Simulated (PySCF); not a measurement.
Gas-phase reaction: 2 WOCl₄ + 4 O = W₂O₆ + 4 Cl₂

Energies from PySCF, thermal terms from the rigid-rotor harmonic-oscillator model, ideal gas at 1 bar. † marks an energy on the PBE0/def2-TZVP geometry and frequencies. Open shells (unrestricted): O (multiplicity 3, electronic degeneracy 9); the rest are closed-shell singlets. Spin-orbit splitting is ignored; it lowers the true energy and changes the entropy of O. W: scalar-relativistic def2 core potential, no spin-orbit coupling. W₂O₆: computed as isolated molecules; such fragments, hydroxides, amides, oligomers or adducts are transient or little studied in the gas. The harmonic model lacks anharmonicity and excited electronic states, which grow with temperature; levels with a mode under 35 cm⁻¹ are left out. Soft modes under 120 cm⁻¹ make the harmonic entropy rough for WOCl₄, W₂O₆.

```tsv
level	ΔE electronic, kJ	ΔH°(298 K), kJ	ΔS°(298 K), J/K	ΔG°(1800 K), kJ
M06-2X/def2-TZVP†	-939	-929	-137	-627
PBE/def2-TZVP†	-1074	-1064	-137	-763
PBE0/def2-QZVP†	-907	-897	-137	-596
ωB97M-V/def2-TZVP†	-931	-921	-137	-620
ωB97X-V/def2-TZVP†	-935	-925	-137	-623
```
ΔH° is lowest at PBE/def2-TZVP† and highest at PBE0/def2-QZVP†. No reference value is set beside these.
